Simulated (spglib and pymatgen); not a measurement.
Space group C2/c (No. 15); a = 7.0546 Å, b = 11.0751 Å, c = 5.0884 Å, α = γ = 90.00°, β = 130.25°

```tsv
atom	site	symmetry	x	y	z
Gd	4e	2	0.0000	0.6321	0.2500
Ta	4e	2	0.0000	0.1003	0.2500
O	8f	1	0.2389	0.0314	0.7094
O	8f	1	0.1550	0.2089	0.1610
```

Q: Decompose the zone-centre vibrations into irreducible representations and say which are IR or Raman active.

A: Point group 2/m, 12 atoms in the primitive cell, 36 modes. Γ = 8Ag + 10Bg + 8Au + 10Bu. Acoustic: Au + 2Bu. IR active: 7Au + 8Bu. Raman active: 8Ag + 10Bg. Silent: none. (Labels as in phonopy's character tables, standard setting.)

Structure: Materials Project mp-5575, relaxed with DFT. (spglib and pymatgen; tolerance 0.01 Å.)
